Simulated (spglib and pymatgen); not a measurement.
AlFe3 in Pm-3m

Space group Pm-3m (No. 221); a = 3.639 Å, b = 3.639 Å, c = 3.639 Å, α = 90.00°, β = 90.00°, γ = 90.00°

```csv
atom,site,symmetry,x,y,z
Al,1a,m-3m,0.0000,0.0000,0.0000
Fe,3c,4/mm.m,0.0000,0.5000,0.5000
```

Problem. List all atoms of the conventional cell.

Solution. 4 atoms, in fractional coordinates:

```json
[
 {"atom": "Al", "x": "0.0000", "y": "0.0000", "z": "0.0000"},
 {"atom": "Fe", "x": "0.0000", "y": "0.5000", "z": "0.5000"},
 {"atom": "Fe", "x": "0.5000", "y": "0.0000", "z": "0.5000"},
 {"atom": "Fe", "x": "0.5000", "y": "0.5000", "z": "0.0000"}
]
```

Coordinates from mp-1183162 of the Materials Project (computed, not measured). (spglib and pymatgen; tolerance 0.01 Å.)
